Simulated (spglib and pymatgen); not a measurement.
# Y₂₀Si₁₂C in P2/m

```cif
data_CSi12Y20
_chemical_formula_sum 'Y20 Si12 C1'
_space_group_name_H-M_alt 'P2/m'
_space_group_IT_number 10
_space_group_name_Hall '-P 2y'
_cell_length_a 6.42869
_cell_length_b 14.63623
_cell_length_c 8.45236
_cell_angle_alpha 90.000
_cell_angle_beta 90.044
_cell_angle_gamma 90.000
loop_
_space_group_symop_operation_xyz
  'x, y, z'
  '-x, -y, -z'
  '-x, y, -z'
  'x, -y, z'
loop_
_atom_site_label
_atom_site_type_symbol
_atom_site_symmetry_multiplicity
_atom_site_Wyckoff_symbol
_atom_site_fract_x
_atom_site_fract_y
_atom_site_fract_z
_atom_site_occupancy
Y1 Y 2 l 0.50000 0.33690 0.50000 1
Y2 Y 2 j 0.50000 0.17110 0.00000 1
Y3 Y 2 i 0.00000 0.16220 0.00000 1
Y4 Y 2 k 0.00000 0.32890 0.50000 1
Y5 Y 2 n 0.24650 0.50000 0.24360 1
Y6 Y 2 m 0.72590 0.00000 0.26510 1
Y7 Y 4 o 0.75250 0.37870 0.12130 1
Y8 Y 4 o 0.27250 0.11750 0.38190 1
Si1 Si 2 m 0.26330 0.00000 0.10070 1
Si2 Si 2 n 0.24200 0.50000 0.60500 1
Si3 Si 4 o 0.25630 0.19960 0.69920 1
Si4 Si 4 o 0.24640 0.30310 0.19700 1
C1 C 1 g 0.50000 0.00000 0.50000 1
```

### Question
How many optical modes are there at Γ, of which symmetry, and which show in IR and Raman spectra?

### Answer
Point group 2/m, 33 atoms in the primitive cell, 99 modes. Γ = 24Ag + 24Bg + 21Au + 30Bu. Acoustic: Au + 2Bu. IR active: 20Au + 28Bu. Raman active: 24Ag + 24Bg. Silent: none. (Labels as in phonopy's character tables, standard setting.)

### Question
State what symmetry allows for the dielectric, piezoelectric and elastic tensors.

### Answer
- Point group = 2/m
- Centre of inversion = yes
- Chiral (Sohncke) group = no
- Spontaneous polarisation = forbidden
- Dielectric tensor = 4 independent; non-zero ε11, ε22, ε33, ε13
- Piezoelectric tensor = all zero
- Elastic tensor = 13 independent; non-zero C11, C12, C13, C15, C22, C23, C25, C33, C35, C44, C46, C55, C66

(Cartesian frame: b along y, a along x; Voigt indices.)

Structure: Materials Project mp-1216261, relaxed with DFT. Worked out with spglib and pymatgen to 0.01 Å.
